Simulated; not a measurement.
An input for the program (KMgF3 (Pm-3m)):

```yaml
crystal:
  lattice:
    - [3.9859, 0.0, 0.0]
    - [0.0, 3.9859, 0.0]
    - [0.0, 0.0, 3.9859]
  atoms:
    - { symbol: K, position: [0.5, 0.5, 0.5] }
    - { symbol: Mg, position: [0.0, 0.0, 0.0] }
    - { symbol: F, position: [0.5, 0.0, 0.0] }
    - { symbol: F, position: [0.0, 0.5, 0.0] }
    - { symbol: F, position: [0.0, 0.0, 0.5] }
kpoints:
  mp_grid: { grid: [4, 4, 4] }
hamiltonian:
  xc: pbe
  pseudopotentials: { kind: paw, paw: { folder: soft_1 } }
scf:
  occupations: { method: fixed }
gw:
  n_empty_bands: 189
  ecut_chi: 150
  qp_bands: [v1, c1]
  screening: { model: contour_deformation }
  bse:
    transition_bands: [v9, c3]
    qp_source: gw
    spin: both
    broadening: 0.15
    e_max: 16
    de: 0.1
    n_excitons: 12
```

```sh
dft run input.yaml --threads 3 --pin off --max-ram 92160MiB --backend cuda --events-out ev --progress --plain --runs-dir out --devices 1 --max-vram 13GiB
```

Estimate wall time and host memory on 1 × NVIDIA H100 80GB HBM3 (shared by 6 runs) with 3 threads of AMD EPYC 7R13 (Zen 3), shared host.

It took 17 s; on shared hardware allow 8.4 s to 34 s. Peak host memory was 1.2 GiB. The sizes that set the cost: 1237 plane waves a state, 10 irreducible k points, 209 bands summed, 251 plane waves in the screening, 1755 rows in the electron-hole matrix and 8 SCF cycles.

The kernel grows as the square of the matrix size, and full diagonalisation as its cube.

[Paths, hosts, dates, memory and timing lines, banners, echoed tables and standing remarks are left out of the program output.]

[Logs are printed without paths, hosts, clocks, repeated set-up lines and the standing remarks that a program may print on its own settings, such as how far it seeks lower states.]

[Runs of the session that timed out or met a known fault of the program may be left out.]

[Cells called generated may have been cut or substituted from an entry of the Crystallography Open Database or the Materials Project.]

[Hosts, paths, dates, database ids (printed as entryN), source tags and the programs' standing remarks are cut or masked in the printed files.]
